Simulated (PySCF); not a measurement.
Gas-phase reaction: Ga2F6 ⇌ 2 GaF + 2 F2

Method: PySCF energies plus ideal-gas RRHO corrections (1 bar). † marks an energy on the PBE0/def2-TZVP geometry and frequencies; other levels use their own. MP2 and CCSD(T) freeze the core. 6-31G* has spherical d functions here. All species are closed-shell singlets. Ga: all electrons, no relativistic terms. Ga2F6: computed as isolated molecules; such fragments, hydroxides, amides, oligomers or adducts are transient or little studied in the gas. MP2 isn't extrapolated to the basis-set limit; its ΔH°(298 K) is 1644.7 kJ in def2-SVP and 1615.8 kJ in def2-TZVPP. CCSD(T) isn't extrapolated to the basis-set limit. The harmonic model lacks anharmonicity and excited electronic states, which grow with temperature; levels with a mode under 35 cm⁻¹ are left out. Soft modes under 120 cm⁻¹ make the harmonic entropy rough for Ga2F6.

| level | ΔE electronic, kJ | ΔH°(298 K), kJ | ΔS°(298 K), J/K | ΔG°(600 K), kJ |
|---|---|---|---|---|
| CCSD(T)/def2-SVP† | 1552 | 1540 | 431 | 1284 |
| HF/6-31G* | 1593 | 1581 | 440 | 1320 |
| M06-2X/def2-TZVP† | 1591 | 1579 | 431 | 1323 |
| MP2/def2-SVP† | 1657 | 1645 | 431 | 1389 |
| MP2/def2-TZVPP† | 1628 | 1616 | 431 | 1360 |
| PBE/def2-SVP | 1416 | 1403 | 428 | 1149 |
| PBE0/def2-QZVP† | 1473 | 1461 | 431 | 1205 |
| PBE0/def2-SVP† | 1505 | 1493 | 431 | 1237 |
| PBE0/def2-TZVP | 1463 | 1451 | 431 | 1195 |
| r2SCAN/def2-TZVP† | 1514 | 1502 | 431 | 1246 |
| LDA/def2-TZVP† | 1501 | 1489 | 431 | 1233 |
ΔH° is lowest at PBE/def2-SVP and highest at MP2/def2-SVP†. No reference value is set beside these.
